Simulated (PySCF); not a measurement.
System: H2Na, doublet: collinear Na-H-H surface. Scanned: Na-H distance and H-H distance.

Cartesian coordinates as functions of the variables (Å; names that start with a are angles):
```
Na  0  0  -r1
H  0  0  0
H  0  0  r2
```

Computed with PySCF with unrestricted B3LYP/6-31G*, spherical d.

Energy in kJ/mol above the lowest grid point; x is the Na-H distance (Å), y the H-H distance (Å).

| y \ x | 1.61 | 1.76 | 1.86 | 2.05 | 2.21 | 2.42 | 2.65 | 2.85 | 3.18 | 3.54 | 3.81 | 4.76 | 5.48 |
|---|---|---|---|---|---|---|---|---|---|---|---|---|---|
| 2.15 | 285.7 | 264.8 | 260.2 | 264.4 | 276.0 | 296.4 | 320.8 | 340.6 | 367.7 | 389.2 | 400.9 | 422.6 | 428.4 |
| 1.88 | 279.3 | 257.7 | 252.4 | 254.9 | 264.7 | 282.3 | 303.0 | 319.8 | 343.2 | 362.1 | 372.5 | 392.3 | 397.7 |
| 1.51 | 255.3 | 231.0 | 223.2 | 219.7 | 223.6 | 232.8 | 244.5 | 254.2 | 267.9 | 279.1 | 285.3 | 297.1 | 300.3 |
| 1.40 | 240.3 | 214.7 | 205.8 | 199.7 | 201.1 | 207.1 | 215.3 | 222.4 | 232.2 | 240.2 | 244.5 | 252.4 | 254.3 |
| 1.25 | 210.7 | 183.4 | 172.8 | 163.1 | 161.1 | 162.5 | 166.1 | 169.6 | 174.7 | 178.9 | 181.2 | 185.3 | 186.3 |
| 1.12 | 176.2 | 147.5 | 135.7 | 123.1 | 118.4 | 116.4 | 116.7 | 117.7 | 119.6 | 121.5 | 122.6 | 124.8 | 125.4 |
| 1.02 | 145.4 | 116.1 | 103.6 | 89.3 | 83.1 | 79.0 | 77.3 | 76.8 | 77.0 | 77.6 | 78.1 | 79.3 | 79.7 |
| 0.92 | 114.4 | 84.9 | 72.1 | 56.8 | 49.4 | 43.9 | 40.8 | 39.4 | 38.2 | 37.9 | 38.0 | 38.5 | 38.7 |
| 0.86 | 98.4 | 69.0 | 56.1 | 40.5 | 32.7 | 26.7 | 22.9 | 21.0 | 19.4 | 18.6 | 18.5 | 18.7 | 18.8 |
| 0.79 | 85.7 | 56.7 | 43.8 | 28.1 | 20.0 | 13.5 | 9.2 | 6.9 | 4.8 | 3.7 | 3.3 | 3.2 | 3.3 |
| 0.73 | 83.8 | 55.1 | 42.4 | 26.7 | 18.5 | 11.8 | 7.2 | 4.7 | 2.2 | 0.8 | 0.4 | 0.0 | 0.1 |
| 0.67 | 95.1 | 66.9 | 54.4 | 38.8 | 30.6 | 23.7 | 18.9 | 16.2 | 13.5 | 11.9 | 11.4 | 10.8 | 10.8 |
| 0.63 | 113.3 | 85.3 | 73.0 | 57.6 | 49.4 | 42.5 | 37.6 | 34.8 | 32.0 | 30.3 | 29.7 | 29.0 | 29.0 |

Points that lie below all their neighbours on the grid: x = 4.76, y = 0.73 (0.0 kJ/mol).
